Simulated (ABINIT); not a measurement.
**MgTlF3 (Amm2): a self-consistent loop beyond G0W0, cycle by cycle**

Wanted: G0W0 and self-consistent gaps of MgTlF3 (Amm2), with the cost of the cycles.

Program: ABINIT 10.8.3. Level of theory: LDA and many-body steps on it, plane waves. Results are calculated unless marked as measured.

## 1. The structure

The structure is orthorhombic, space group Amm2 (No. 38). The conventional cell has a = 4.077 Å, b = 5.767 Å, c = 5.763 Å, α = 90.00°, β = 90.00°, γ = 90.00°. Mg has 6 F at 2.03 to 2.04 Å nearest. Nearest to Tl lie 12 F at 2.88 Å. Nearest to F lie 2 Mg at 2.04 Å. Nearest to F lie 2 Mg at 2.03 to 2.04 Å. Farther neighbours and most contacts between anions are not listed.

The cell and positions are those that the Materials Project relaxed with its own functionals (PBE, PBE+U or r2SCAN), kept fixed. Spin-orbit coupling is left out unless a step names it.

## 2. Empty states on the mesh, 2×2×2 mesh, 76 bands

This step: ABINIT 10.8.3; DFT, LDA, plane waves, norm-conserving pseudopotentials.

The sums over transitions need many empty states on a uniform mesh; this step solves for them.

Input file run.abi:

```
acell 3*1.0 Angstrom
rprim 
  4.077044878800 0.000000000000 0.000000000000
  0.000000000000 2.883305162700 2.881543206600
  0.000000000000 -2.883305162700 2.881543206600
ntypat 3
znucl 12 81 9
natom 5
typat 1 2 3 3 3
xred 
  0.000000000000 0.499222060000 0.499222060000
  0.500000000000 0.997749980000 0.997749980000
  0.500000000000 0.497407680000 0.497407680000
  0.000000000000 0.998264970000 0.497364630000
  0.000000000000 0.497364630000 0.998264970000
pp_dirpath "pseudos"
pseudos "Mg.upf, Tl.upf, F.upf"
ecut 38
ngkpt 2 2 2
nshiftk 1
shiftk 0 0 0
kptopt 1
chksymbreak 0
iscf -2
irdden 1
istwfk *1
nband 76
nbdbuf 6
tolwfr 1e-09
nstep 60
prtvol 0
indata_prefix "in"
outdata_prefix "out"
tmpdata_prefix "tmp"
```

The run is started by

```
> OMP_NUM_THREADS=1 mpirun -n 4 abinit run.abi > log
```

Numbers of over 12 decimals in the logs are rounded to 6 here.

The log of the run:

```text
.Version 10.8.3 of ABINIT. v10.8.2 released Aug 2026.

 Symmetries : space group Am m 2 (# 38); Bravais oC (1-face-center ortho.)
[... echo of the input left out ...]
== DATASET  1 ==================================================================
-   mpi_nproc: 4, omp_nthreads: 1 (-1 if OMP is not activated)

--- !DatasetInfo
iteration_state: {dtset: 1, }
dimensions: {natom: 5, nkpt: 6, mband: 76, nsppol: 1, nspinor: 1, nspden: 1, mpw: 5137, }
cutoff_energies: {ecut:  38.0, pawecutdg:  -1.0, }
[...]
1.39956    1.43230    1.43231    1.43262    1.52481    1.52481    1.52508    1.53930
   1.53941    1.53954    1.54376    1.54756    1.55561    1.55568    1.59475    1.59484
   1.59499    1.76852    1.76909    1.77765
 prteigrs : prtvol=0 or 1, do not print more k-points.

== END DATASET(S) ==============================================================
================================================================================

 -outvars: echo values of variables after computation  --------
            nband          76
             nkpt           6
          spgroup          38
 [... the other variables as echoed above ...]

 Calculation completed.
```

It took 35 s on 4 MPI ranks of Arm Neoverse N1, shared host; peak memory 0.3 GiB.

Numbers from this step:

- gap: 4.043 eV
- k of the valence top: 0.5, 0.5, 0
- k of the conduction bottom: 0, 0.5, 0
- least direct gap: 4.055 eV
- k points computed: 6
- lowest point of the top converged band, above the valence top: 38.71 eV

On this mesh the gap is 4.043 eV.

The density comes from a self-consistent run that is not shown.

## 3. Screening, 2×2×2 mesh, 70 bands, screening to 106.1 eV

The RPA dielectric matrix is built and inverted for each q.

This step: RPA screening on LDA, plane waves, norm-conserving pseudopotentials.

Edit run.abi of step 2 so:

```diff
@@ -23,10 +23,11 @@
 chksymbreak 0
-iscf -2
-irdden 1
 istwfk *1
-nband 76
-nbdbuf 6
-tolwfr 1e-09
-nstep 60
-prtvol 0
+occopt 1
+irdwfk 1
+optdriver 3
+nband 70
+ecuteps 3.9
+inclvkb 2
+awtr 1
+symchi 1
 indata_prefix "in"
```

The log of the run:

```text
.Version 10.8.3 of ABINIT. v10.8.2 released Aug 2026.

 Symmetries : space group Am m 2 (# 38); Bravais oC (1-face-center ortho.)
[... echo of the input left out ...]
== DATASET  1 ==================================================================
-   mpi_nproc: 4, omp_nthreads: 1 (-1 if OMP is not activated)

--- !DatasetInfo
iteration_state: {dtset: 1, }
dimensions: {natom: 5, nkpt: 6, mband: 70, nsppol: 1, nspinor: 1, nspden: 1, mpw: 5137, }
cutoff_energies: {ecut:  38.0, pawecutdg:  -1.0, }
electrons: {nelect:   5.20000000E+01, charge:   0.00000000E+00, occopt:   1.00000000E+00, tsmear:   1.00000000E-02, }

 SCREENING: Calculation of the susceptibility and dielectric matrices

 Based on a program developped by R.W. Godby, V. Olevano, G. Onida, and L. Reining.
 Incorporated in ABINIT by V. Olevano, G.-M. Rignanese, and M. Torrent.
.Using double precision arithmetic ; gwpc =  8

[... cell and pseudopotentials left out ...]
--------------------------------------------------------------------------------

 ==== K-mesh for the wavefunctions ====
 Number of points in the irreducible wedge :     6
[... list of points left out ...]
 Together with  4 symmetry operations and time-reversal symmetry
 yields     8 points in the full Brillouin Zone.

 ==== Q-mesh for the screening function ====
 Number of points in the irreducible wedge :     6
[... list of points left out ...]
 Together with  4 symmetry operations and time-reversal symmetry
 yields     8 points in the full Brillouin Zone.

 setmesh: FFT mesh size selected  =    27x   27x   27
          total number of points  =        19683

 vcoul_init : cutoff-mode = AUXILIARY_FUNCTION
 q-points for optical limit:   1
     1)      0.000010    0.000020    0.000030

- screening: taking advantage of time-reversal symmetry
- Maximum band index for partially occupied states nbvw = 26
- Remaining bands to be divided among processors   nbcw = 44
- Number of bands treated by each node ~11

 Number of electrons calculated from density =   52.0000; Expected =   52.0000
 average of density, n =  0.113741
 r_s =    1.2804
 omega_plasma =   32.5322 [eV]

 calculating chi0 at frequencies [eV] :
  1    0.000000E+00    0.000000E+00
  2    0.000000E+00    3.253219E+01

--------------------------------------------------------------------------------
  q-point number  1        q = ( 0.000000, 0.000000, 0.000000) [r.l.u.]
--------------------------------------------------------------------------------
[... chi0 elements left out ...]
 For q-point:  0.000010 0.000020 0.000030
  dielectric constant =   3.7548
  dielectric constant without local fields =   4.3766

  Average fulfillment of the sum rule on Im[epsilon] for q-point    1 :     32.59  [%]
[... wings left out ...]
  q-point number  2        q = ( 0.500000, 0.000000, 0.000000) [r.l.u.]
--------------------------------------------------------------------------------
[... chi0 elements left out ...]
  Average fulfillment of the sum rule on Im[epsilon] for q-point    2 :     41.62  [%]

 [... 4 further q-points ...]
```

Run time: 20 s. Hardware: 4 MPI ranks; peak memory 0.73 GiB.

This step gave:

```yaml
eps_infinity_with_local_fields_on_this_mesh_along_the_program_s_q_direction: 3.755
the_same_without_local_fields: 4.377
plasma_frequency: 32.53 eV
plane_waves_in_the_screening_matrix: 171
```

Local fields lower ε∞ by 14 %. On a Γ-centred mesh this coarse the value itself is usually too large, while a short band sum pulls it down.

## 4. G0W0

The self-energy is evaluated for the states that the input lists, and the levels follow from it, in one-shot runs by the linearised quasiparticle equation.

This step: G0W0 on LDA, plane waves, norm-conserving pseudopotentials.

Edit run.abi of step 3 so:

```diff
@@ -26,8 +26,19 @@
 irdwfk 1
-optdriver 3
+optdriver 4
 nband 70
+gwcalctyp 0
+ecutsigx 38
+symsigma 1
+nkptgw 3
+kptgw 
+  0.5000000000 0.5000000000 0.0000000000
+  0.0000000000 0.5000000000 0.0000000000
+  0.0000000000 0.0000000000 0.0000000000
+bdgw 
+  25 28
+  24 29
+  24 30
 ecuteps 3.9
-inclvkb 2
-awtr 1
-symchi 1
+irdscr 1
+ppmodel 1
 indata_prefix "in"
```

The log of the run:

```text
.Version 10.8.3 of ABINIT. v10.8.2 released Aug 2026.

 Symmetries : space group Am m 2 (# 38); Bravais oC (1-face-center ortho.)
[... echo of the input left out ...]
== DATASET  1 ==================================================================
-   mpi_nproc: 4, omp_nthreads: 1 (-1 if OMP is not activated)

--- !DatasetInfo
iteration_state: {dtset: 1, }
dimensions: {natom: 5, nkpt: 6, mband: 70, nsppol: 1, nspinor: 1, nspden: 1, mpw: 5137, }
cutoff_energies: {ecut:  38.0, pawecutdg:  -1.0, }
electrons: {nelect:   5.20000000E+01, charge:   0.00000000E+00, occopt:   1.00000000E+00, tsmear:   1.00000000E-02, }

 SIGMA: Calculation of the GW corrections

 Based on a program developped by R.W. Godby, V. Olevano, G. Onida, and L. Reining.
 Incorporated in ABINIT by V. Olevano, G.-M. Rignanese, and M. Torrent.
.Using double precision arithmetic ; gwpc =  8

[... cell and pseudopotentials left out ...]
--------------------------------------------------------------------------------

 ==== K-mesh for the wavefunctions ====
 Number of points in the irreducible wedge :     6
[... list of points left out ...]
 Together with  4 symmetry operations and time-reversal symmetry
 yields     8 points in the full Brillouin Zone.

 ==== Q-mesh for screening function ====
 Number of points in the irreducible wedge :     6
[... list of points left out ...]
 Together with  4 symmetry operations and time-reversal symmetry
 yields     8 points in the full Brillouin Zone.

 vcoul_init : cutoff-mode = AUXILIARY_FUNCTION
 q-points for optical limit:   1
     1)      0.000010    0.000020    0.000030
 setmesh: FFT mesh size selected  =    45x   45x   45
          total number of points  =        91125

 Number of electrons calculated from density =   52.0000; Expected =   52.0000
 average of density, n =  0.113741
 r_s =    1.2804
 omega_plasma =   32.5322 [eV]

 === KS Band Gaps ===
  >>>> For spin  1
   Minimum direct gap =   4.0551 [eV], located at k-point      :   0.0000  0.5000  0.0000
   Fundamental gap    =   4.0428 [eV], Top of valence bands at :   0.5000  0.5000  0.0000
                                       Bottom of conduction at :   0.0000  0.5000  0.0000
 SIGMA fundamental parameters:
 PLASMON POLE MODEL  1
 number of plane-waves for SigmaX                 5137
 number of plane-waves for SigmaC and W            171
 number of plane-waves for wavefunctions          5137
 number of bands                                    70
 number of independent spin polarizations            1
 number of spinorial components                      1
 number of k-points in IBZ                           6
 number of q-points in IBZ                           6
 number of symmetry operations                       4
 number of k-points in BZ                            8
 number of q-points in BZ                            8
 number of frequencies for dSigma/dE                 9
 frequency step for dSigma/dE [eV]                0.25
 number of omega for Sigma on real axis              0
 max omega for Sigma on real axis  [eV]           0.00
 zcut for avoiding poles [eV]                     0.10

 EPSILON^-1 parameters (SCR file):
 dimension of the eps^-1 matrix on file            171
 dimension of the eps^-1 matrix used               171
 number of plane-waves for wavefunctions          5137
 number of bands                                    70
 number of q-points in IBZ                           6
 number of frequencies                               2
 number of real frequencies                          1
 number of imag frequencies                          1

 matrix elements of self-energy operator (all in [eV])

 Perturbative Calculation

--- !SelfEnergy_ee
iteration_state: {dtset: 1, }
kpoint     : [   0.500,    0.500,    0.000, ]
spin       : 1
KS_gap     :    5.534
QP_gap     :    8.000
Delta_QP_KS:    2.466
data: !SigmaeeData |
     Band     E0 <VxcDFT>   SigX SigC(E0)      Z dSigC/dE  Sig(E)    E-E0       E
       25   1.813 -22.613 -30.133   6.018   0.788  -0.269 -23.797  -1.184   0.629
       26   3.621 -18.196 -21.589   2.627   0.830  -0.205 -18.831  -0.636   2.986
       27   9.155 -13.511  -8.961  -2.401   0.852  -0.174 -11.680   1.831  10.986
       28   9.156 -13.511  -8.961  -2.401   0.852  -0.174 -11.680   1.831  10.987

--- !SelfEnergy_ee
iteration_state: {dtset: 1, }
kpoint     : [   0.000,    0.500,    0.000, ]
spin       : 1
KS_gap     :    4.055
QP_gap     :    6.396
Delta_QP_KS:    2.341
data: !SigmaeeData |
     Band     E0 <VxcDFT>   SigX SigC(E0)      Z dSigC/dE  Sig(E)    E-E0       E
       24   1.404 -22.266 -29.748   5.922   0.790  -0.266 -23.499  -1.233   0.172
       25   1.404 -22.266 -29.748   5.922   0.790  -0.266 -23.499  -1.233   0.172
[...]
--- !SelfEnergy_ee
iteration_state: {dtset: 1, }
kpoint     : [   0.000,    0.000,    0.000, ]
spin       : 1
KS_gap     :   10.539
QP_gap     :   14.042
Delta_QP_KS:    3.503
data: !SigmaeeData |
     Band     E0 <VxcDFT>   SigX SigC(E0)      Z dSigC/dE  Sig(E)    E-E0       E
[...]
28  12.288 -14.139  -8.630  -2.748   0.848  -0.180 -11.798   2.341  14.629
       29  12.290 -14.135  -8.625  -2.756   0.848  -0.179 -11.800   2.335  14.625
       30  12.291 -14.142  -8.632  -2.749   0.848  -0.179 -11.800   2.342  14.633

== END DATASET(S) ==============================================================
================================================================================

 -outvars: echo values of variables after computation  --------
           etotal      0.0000000000E+00
            nband          70
             nkpt           6
          spgroup          38
 [... the other variables as echoed above ...]

 Calculation completed.
```

The job ended after 13 s (4 MPI ranks; peak memory 0.71 GiB; 51 s of CPU time).

This step gave:

```
G0W0 gap on the points computed              : 6.343 eV
starting gap on the mesh                     : 4.043 eV
k of the valence top                         : 0.5, 0.5, 0
k of the conduction bottom                   : 0, 0.5, 0
Z at the valence top                         : 0.83
Z at the conduction bottom                   : 0.86
least direct G0W0 gap on the computed points : 6.395 eV
```

The gap on the mesh goes from 4.04 eV to 6.34 eV, a correction of +2.30 eV.

## 5. evGW0, cycle 1

This step: evGW0 on LDA, plane waves, norm-conserving pseudopotentials.

Edit run.abi of step 4 so:

```diff
@@ -28,14 +28,20 @@
 nband 70
-gwcalctyp 0
+gwcalctyp 10
 ecutsigx 38
 symsigma 1
-nkptgw 3
+nkptgw 6
 kptgw 
+  0.0000000000 0.0000000000 0.0000000000
+  0.5000000000 0.0000000000 0.0000000000
+  0.0000000000 0.5000000000 0.0000000000
   0.5000000000 0.5000000000 0.0000000000
-  0.0000000000 0.5000000000 0.0000000000
-  0.0000000000 0.0000000000 0.0000000000
+  0.0000000000 0.5000000000 0.5000000000
+  0.5000000000 0.5000000000 0.5000000000
 bdgw 
-  25 28
-  24 29
-  24 30
+  12 39
+  12 39
+  12 39
+  12 39
+  12 39
+  12 39
 ecuteps 3.9
```

The log of the run:

```text
.Version 10.8.3 of ABINIT. v10.8.2 released Aug 2026.

 Symmetries : space group Am m 2 (# 38); Bravais oC (1-face-center ortho.)
[... echo of the input left out ...]
== DATASET  1 ==================================================================
-   mpi_nproc: 4, omp_nthreads: 1 (-1 if OMP is not activated)

--- !DatasetInfo
iteration_state: {dtset: 1, }
dimensions: {natom: 5, nkpt: 6, mband: 70, nsppol: 1, nspinor: 1, nspden: 1, mpw: 5137, }
cutoff_energies: {ecut:  38.0, pawecutdg:  -1.0, }
electrons: {nelect:   5.20000000E+01, charge:   0.00000000E+00, occopt:   1.00000000E+00, tsmear:   1.00000000E-02, }

 SIGMA: Calculation of the GW corrections

 Based on a program developped by R.W. Godby, V. Olevano, G. Onida, and L. Reining.
 Incorporated in ABINIT by V. Olevano, G.-M. Rignanese, and M. Torrent.
.Using double precision arithmetic ; gwpc =  8

[... cell and pseudopotentials left out ...]
--------------------------------------------------------------------------------

 ==== K-mesh for the wavefunctions ====
 Number of points in the irreducible wedge :     6
[... list of points left out ...]
 Together with  4 symmetry operations and time-reversal symmetry
 yields     8 points in the full Brillouin Zone.

 ==== Q-mesh for screening function ====
 Number of points in the irreducible wedge :     6
[... list of points left out ...]
 Together with  4 symmetry operations and time-reversal symmetry
 yields     8 points in the full Brillouin Zone.

 vcoul_init : cutoff-mode = AUXILIARY_FUNCTION
 q-points for optical limit:   1
     1)      0.000010    0.000020    0.000030
 setmesh: FFT mesh size selected  =    45x   45x   45
          total number of points  =        91125

 Number of electrons calculated from density =   52.0000; Expected =   52.0000
[...]
KS_gap     :    5.534
QP_gap     :    7.997
Delta_QP_KS:    2.463
data: !SigmaeeData |
     Band     E_DFT   <VxcDFT>   E(N-1)  <Hhartree>   SigX  SigC[E(N-1)]    Z     dSigC/dE  Sig[E(N)]  DeltaE  E(N)_pert E(N)_diago
[...]
--- !SelfEnergy_ee
iteration_state: {dtset: 1, }
kpoint     : [   0.500,    0.500,    0.500, ]
spin       : 1
KS_gap     :    8.785
QP_gap     :   11.553
Delta_QP_KS:    2.768
data: !SigmaeeData |
     Band     E_DFT   <VxcDFT>   E(N-1)  <Hhartree>   SigX  SigC[E(N-1)]    Z     dSigC/dE  Sig[E(N)]  DeltaE  E(N)_pert E(N)_diago
[...]
38    24.130   -11.953    24.130    36.083    -4.735    -4.076     0.846    -0.183    -9.296     2.657    26.786    27.285
       39    24.137   -11.953    24.137    36.090    -4.734    -4.048     0.848    -0.179    -9.263     2.690    26.827    27.308

 New Fermi energy :        2.288554E-01 Ha ,    6.227472E+00 eV

 === QP Band Gaps ===
  >>>> For spin  1
   Minimum direct gap =   6.8113 [eV], located at k-point      :   0.0000  0.5000  0.0000
   Fundamental gap    =   6.7439 [eV], Top of valence bands at :   0.5000  0.5000  0.0000
                                       Bottom of conduction at :   0.0000  0.5000  0.0000

 writing QP data on file : out_QPS

 Convergence of QP corrections
 >>>>> For spin  1 <<<<<
.  kptgw no:  1; Maximum DeltaE = (  -1.213   0.000) for band index: 25
.  kptgw no:  2; Maximum DeltaE = (  -1.282  -0.001) for band index: 22
.  kptgw no:  3; Maximum DeltaE = (  -1.280   0.000) for band index: 22
.  kptgw no:  4; Maximum DeltaE = (   1.831   0.000) for band index: 28
.  kptgw no:  5; Maximum DeltaE = (   1.828  -0.000) for band index: 27
.  kptgw no:  6; Maximum DeltaE = (  -1.292  -0.000) for band index: 22

== END DATASET(S) ==============================================================
================================================================================

 -outvars: echo values of variables after computation  --------
           etotal      0.0000000000E+00
            nband          70
             nkpt           6
          spgroup          38
 [... the other variables as echoed above ...]

 Calculation completed.
```

It took 81 s on 4 MPI ranks; peak memory 1.6 GiB.

Numbers from this step:

* quasiparticle gap on the mesh: 6.743 eV
* gap of the density functional on the mesh: 4.043 eV
* k of the valence top: 0.5, 0.5, 0
* k of the conduction bottom: 0, 0.5, 0
* Z at the valence top: 0.83
* Z at the conduction bottom: 0.86
* least direct quasiparticle gap on the computed points: 6.811 eV

Against G0W0 in ABINIT (2×2×2 mesh, 70 bands, screening to 106.1 eV, Godby-Needs plasmon pole), the gap moves by +0.400 eV. This first cycle still uses the starting levels; it takes the full correction, at all points of the mesh, and its linearised value is 6.343 eV.

## 6. evGW0, cycle 2

The corrected levels of the last cycle go back in.

Edit run.abi of step 5 so:

```diff
@@ -49,2 +49,3 @@
 ppmodel 1
+irdqps 1
 indata_prefix "in"
```

The log of the run:

```text
.Version 10.8.3 of ABINIT. v10.8.2 released Aug 2026.

 Symmetries : space group Am m 2 (# 38); Bravais oC (1-face-center ortho.)
[... echo of the input left out ...]
== DATASET  1 ==================================================================
-   mpi_nproc: 4, omp_nthreads: 1 (-1 if OMP is not activated)

--- !DatasetInfo
iteration_state: {dtset: 1, }
dimensions: {natom: 5, nkpt: 6, mband: 70, nsppol: 1, nspinor: 1, nspden: 1, mpw: 5137, }
cutoff_energies: {ecut:  38.0, pawecutdg:  -1.0, }
[...]
.  kptgw no:  4; Maximum DeltaE = (  -0.105  -0.000) for band index: 28
.  kptgw no:  5; Maximum DeltaE = (  -0.105  -0.000) for band index: 28
.  kptgw no:  6; Maximum DeltaE = (  -0.143  -0.000) for band index: 28

== END DATASET(S) ==============================================================
================================================================================

 -outvars: echo values of variables after computation  --------
           etotal      0.0000000000E+00
            nband          70
             nkpt           6
          spgroup          38
 [... the other variables as echoed above ...]

 Calculation completed.
```

Run time: 82 s. Hardware: 4 MPI ranks; peak memory 1.6 GiB.

This step gave:

```yaml
quasiparticle_gap_on_the_mesh: 6.619 eV
gap_of_the_density_functional_on_the_mesh: 4.043 eV
k_of_the_valence_top: 0.5, 0.5, 0
k_of_the_conduction_bottom: 0, 0.5, 0
least_direct_quasiparticle_gap_on_the_computed_points: 6.695 eV
```

Against the cycle before, the gap moves by −0.124 eV.

[end of part 1 of 3]

[Paths, hosts, dates, memory and timing lines, banners, echoed tables and standing remarks are left out of the program output.]

[Logs are printed without paths, hosts, clocks, repeated set-up lines and the standing remarks that a program may print on its own settings, such as how far it seeks lower states.]

[Runs of the session that timed out or met a known fault of the program may be left out.]

[Hosts, paths, dates, database ids (printed as entryN), source tags and the programs' standing remarks are cut or masked in the printed files.]

[G0W0 gaps are taken among the corrected bands and points alone; a level outside them can change the order at an edge.]

[Where the unnamed code stands beside ABINIT at settings called matched, ABINIT's density can come from a denser mesh and the files from another edition; pairs whose starting gaps differed by over 0.03 eV were left out, so agreement reads better than it is.]
